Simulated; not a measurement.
Bond stretch in HF, singlet. Each curve is given relative to its own lowest point near equilibrium.

```tsv
R / Å	A	B	C	D
0.74	154.0	154.1	154.9	152.7
0.80	57.6	57.8	58.7	57.5
0.83	29.8	30.0	30.8	30.0
0.86	12.2	12.3	12.9	12.5
0.89	2.8	2.9	3.2	3.1
0.92	0.0	0.0	0.0	0.0
0.96	4.4	4.2	3.7	3.7
0.97	6.6	6.4	5.8	5.7
1.01	19.5	19.0	17.9	17.5
1.07	47.3	46.1	44.4	42.9
1.13	81.8	79.6	77.6	74.0
1.23	146.4	141.6	140.3	131.0
1.39	320.2	240.7	244.5	219.7
1.49	401.8	296.4	306.5	267.8
1.64	468.8	366.7	385.6	326.7
1.86	511.7	440.4	454.0	385.7
2.05	526.8	479.5	487.1	415.9
2.28	534.5	505.7	510.5	435.7
2.48	537.5	517.1	522.3	444.3
2.79	539.4	525.0	531.9	450.3
3.21	540.2	528.3	536.7	452.8
3.63	540.5	529.1	538.1	453.4
```

Energies in kJ/mol.

Question: Assign the columns to these levels of theory: CASSCF(8,5)/cc-pVDZ; the program with full CI/cc-pVDZ, frozen core; unrestricted PBE0/cc-pVDZ; MP2 on UHF/cc-pVDZ, frozen core run with an electronic-structure code.

Answer: A is UMP2; B is FCI; C is UKS-PBE0; D is CASSCF(8,5).

The unrestricted determinant behind UKS-PBE0 is spin-contaminated at 1.64 to 3.63 Å (<S²> up to 1.0, against 0.00 for a pure singlet). The unrestricted determinant behind UMP2 is spin-contaminated at 1.39 to 3.63 Å (<S²> up to 1.0, against 0.00 for a pure singlet).
